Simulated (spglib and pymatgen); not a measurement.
Space group P6₃/mmc (No. 194); a = b = 2.877 Å, c = 10.390 Å, α = β = 90.00°, γ = 120.00°

```
atom  site  symmetry       x       y       z
----  ----  --------  ------  ------  ------
Na      2d      -6m2  0.6667  0.3333  0.2500
Co      2a      -3m.  0.0000  0.0000  0.0000
O       4f       3m.  0.3333  0.6667  0.0952
```

Which lines does a powder of this crystal give with Mo Kα radiation (λ = 0.71073 Å)?

Simulated powder pattern, Mo Kα, λ = 0.71073 Å (kinematic, ideal powder, no thermal factors, no anomalous dispersion; the 30 strongest lines at most, above 1 %, up to 2θ = 45°):

```
2θ (°)  d (Å)  I/Imax (%)          hkl
------  -----  ----------  -----------
7.84    5.195          76       (0002)
15.73   2.597          20       (0004)
16.40   2.492          16   (1 0 -1 0)
18.20   2.247         100   (1 0 -1 2)
20.24   2.023          35   (1 0 -1 3)
22.80   1.798          41   (1 0 -1 4)
25.73   1.596         2.2   (1 0 -1 5)
28.60   1.439          34   (1 1 -2 0)
28.94   1.422          38   (1 0 -1 6)
29.70   1.386          11   (1 1 -2 2)
31.76   1.299         4.7       (0008)
32.80   1.258          14   (1 1 -2 4)
33.15   1.246         2.3   (2 0 -2 0)
34.11   1.212          13   (2 0 -2 2)
35.29   1.172         4.1   (2 0 -2 3)
35.95   1.152         5.8   (1 0 -1 8)
36.88   1.123         7.5   (2 0 -2 4)
39.66   1.047         2.0   (1 0 -1 9)
40.00   1.039         1.0   (0 0 0 10)
41.14   1.011         9.7   (2 0 -2 6)
43.26   0.964         8.3   (1 1 -2 8)
43.50   0.959         4.2  (1 0 -1 10)
44.34   0.942         1.6   (2 1 -3 0)
```

Structure: Materials Project mp-867515, relaxed with DFT. By spglib and pymatgen, symprec 0.01 Å.
